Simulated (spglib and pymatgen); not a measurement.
# KNaMg₂F₆ in P4/mmm

Space group P4/mmm (No. 123); a = 4.0076 Å, b = 4.0076 Å, c = 7.9949 Å, α = 90.00°, β = 90.00°, γ = 90.00°

```csv
atom,site,symmetry,x,y,z
K,1d,4/mmm,0.5000,0.5000,0.5000
Na,1c,4/mmm,0.5000,0.5000,0.0000
Mg,2g,4mm,0.0000,0.0000,0.2466
F,4i,2mm.,0.0000,0.5000,0.2435
F,1a,4/mmm,0.0000,0.0000,0.0000
F,1b,4/mmm,0.0000,0.0000,0.5000
```

**Question.** How many optical modes are there at Γ, of which symmetry, and which show in IR and Raman spectra?

**Answer.** Point group 4/mmm, 10 atoms in the primitive cell, 30 modes. Γ = 2A1g + B1g + 3Eg + 6A2u + B2u + 7Eu. Acoustic: A2u + Eu. IR active: 5A2u + 6Eu. Raman active: 2A1g + B1g + 3Eg. Silent: B2u. (Labels as in phonopy's character tables, standard setting.)

**Question.** State what symmetry allows for the dielectric, piezoelectric and elastic tensors.

**Answer.** 
| Property | Result |
|---|---|
| Point group | 4/mmm |
| Centre of inversion | yes |
| Chiral (Sohncke) group | no |
| Spontaneous polarisation | forbidden |
| Dielectric tensor | 2 independent; non-zero ε11, ε22, ε33 |
| Piezoelectric tensor | all zero |
| Elastic tensor | 6 independent; non-zero C11, C12, C13, C22, C23, C33, C44, C55, C66 |

(Cartesian frame: a along x, b in the xy plane; Voigt indices.)

Structure: Materials Project mp-1223318, relaxed with DFT. Analysis: spglib and pymatgen, 0.01 Å.
